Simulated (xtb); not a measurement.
C₂HF₄, charge +1, singlet, geometry from GFN2-xTB (a state made from the parent by changing its charge). Base run: GFN0-xTB in xtb.

Geometry (Å):
```xyz
7

F      1.2185    -1.2591     0.1889
C      0.7170    -0.1412    -0.0872
F      1.5257     0.7263    -0.5005
C     -0.7732     0.0641    -0.1598
F     -1.4550    -0.7114     0.6603
F     -1.1397     1.3258    -0.0471
H     -1.0086    -0.2718    -1.2322
```
Charge +1, spin multiplicity 1.
All else is at xtb's defaults.
Base energy -18.39639 Eh.

Each row names what was changed in the base input (with any setting that the change needs).

```tsv
change	ΔE vs base (kJ/mol)	HOMO-LUMO gap (eV)
base	0.00	3.23
etemp = 10	0.00	3.23
etemp = 3000	-0.23	3.23
acc = 0.1	0.00	3.23
etemp = 1000	0.00	3.23
file = coord	0.00	3.23
```
